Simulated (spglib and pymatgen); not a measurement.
```cif
data_LiNaS2Zn
_chemical_formula_sum 'Na1 Li1 Zn1 S2'
_space_group_name_H-M_alt 'P3m1'
_space_group_IT_number 156
_space_group_name_Hall 'P 3 -2"'
_cell_length_a 3.98206
_cell_length_b 3.98206
_cell_length_c 6.82385
_cell_angle_alpha 90.000
_cell_angle_beta 90.000
_cell_angle_gamma 120.000
loop_
_atom_site_label
_atom_site_type_symbol
_atom_site_symmetry_multiplicity
_atom_site_Wyckoff_symbol
_atom_site_fract_x
_atom_site_fract_y
_atom_site_fract_z
_atom_site_occupancy
Na1 Na 1 a 0.00000 0.00000 0.02616 1
Li1 Li 1 b 0.33333 0.66667 0.35665 1
Zn1 Zn 1 c 0.66667 0.33333 0.61163 1
S1 S 1 b 0.33333 0.66667 0.73381 1
S2 S 1 c 0.66667 0.33333 0.27174 1
```

Problem. Do the factor-group analysis of the Γ-point phonons.

Solution. Point group 3m, 5 atoms in the primitive cell, 15 modes. Γ = 5A1 + 5E. Acoustic: A1 + E. IR active: 4A1 + 4E. Raman active: 4A1 + 4E. Silent: none. (Labels as in phonopy's character tables, standard setting.)

Coordinates from mp-1220972 of the Materials Project (computed, not measured). (spglib and pymatgen; tolerance 0.01 Å.)
